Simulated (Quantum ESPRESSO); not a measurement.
# Quadrupole interaction in Rb$_{3}$AsI$_{6}$

```yaml
crystal:
  lattice:
    - [0.00000, 6.34793, 6.34793]
    - [6.34793, 0.00000, 6.34793]
    - [6.34793, 6.34793, 0.00000]
  atoms:
    - { symbol: Rb, position: [0.75000, 0.75000, 0.75000] }
    - { symbol: Rb, position: [0.25000, 0.25000, 0.25000] }
    - { symbol: Rb, position: [0.50000, 0.50000, 0.50000] }
    - { symbol: As, position: [0.00000, 0.00000, 0.00000] }
    - { symbol: I, position: [0.77341, 0.22659, 0.22659] }
    - { symbol: I, position: [0.22659, 0.77341, 0.77341] }
    - { symbol: I, position: [0.22659, 0.77341, 0.22659] }
    - { symbol: I, position: [0.77341, 0.22659, 0.77341] }
    - { symbol: I, position: [0.22659, 0.22659, 0.77341] }
    - { symbol: I, position: [0.77341, 0.77341, 0.22659] }
```
The cell comes from the Materials Project (a computed structure). It is Rb3AsI6 in Fm-3m; whether this form has been observed was not checked. Stability against distortions was not tested.

Computed: field gradients by a PBE PAW density (pw.x of a modified build of Quantum ESPRESSO, JTH datasets) with the all-electron reconstruction of Petrilli and co-workers, 20 Ha, k-mesh 3×3×3 through Γ.

```
site                         site symmetry  Vzz (a.u.)   η_Q  ∣C_Q∣ (MHz)
---------------------------  -------------  ----------  ----  -----------
Rb1 (atoms 1, 2)                      -43m           0     –     0 (⁸⁵Rb)
Rb2 (atom 3)                          m-3m           0     –     0 (⁸⁵Rb)
As (atom 4)                           m-3m           0     –     0 (⁷⁵As)
I (atoms 5, 6, 7, 8, 9, 10)            4mm       4.744  0.00   776 (¹²⁷I)
```

Quadrupole moments taken as inputs (sizes, barn, from the tables of PySCF and pymatgen): ⁸⁵Rb 0.276, ⁷⁵As 0.314, ¹²⁷I 0.696.

Principal values are ordered |Vxx| ≤ |Vyy| ≤ |Vzz|, η = (Vxx − Vyy)/Vzz, and C_Q = eQVzz/h is given by its size. Cores are frozen. I had no test against all-electron runs. Spin–orbit coupling is left out, a limit on I. The structure is static (0 K, no zero-point motion).
